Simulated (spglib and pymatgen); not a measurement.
# CeIn₃: one structure

```yaml
crystal:
  lattice:
    - [4.69490, 0.00000, 0.00000]
    - [0.00000, 4.69490, 0.00000]
    - [0.00000, 0.00000, 4.69490]
  atoms:
    - { symbol: Ce, position: [0.00000, 0.00000, 0.00000] }
    - { symbol: In, position: [0.50000, 0.00000, 0.50000] }
    - { symbol: In, position: [0.00000, 0.50000, 0.50000] }
    - { symbol: In, position: [0.50000, 0.50000, 0.00000] }
```

Problem. Convert this structure to an XYZ file.

Solution. 
```xyz
4
Lattice="4.6949 0.0000 0.0000 0.0000 4.6949 0.0000 0.0000 0.0000 4.6949" Properties=species:S:1:pos:R:3 pbc="T T T"
Ce     0.0000     0.0000     0.0000
In     2.3474     0.0000     2.3474
In     0.0000     2.3474     2.3474
In     2.3474     2.3474     0.0000
```

Coordinates from mp-20369 of the Materials Project (computed, not measured). Worked out with spglib and pymatgen to 0.01 Å.
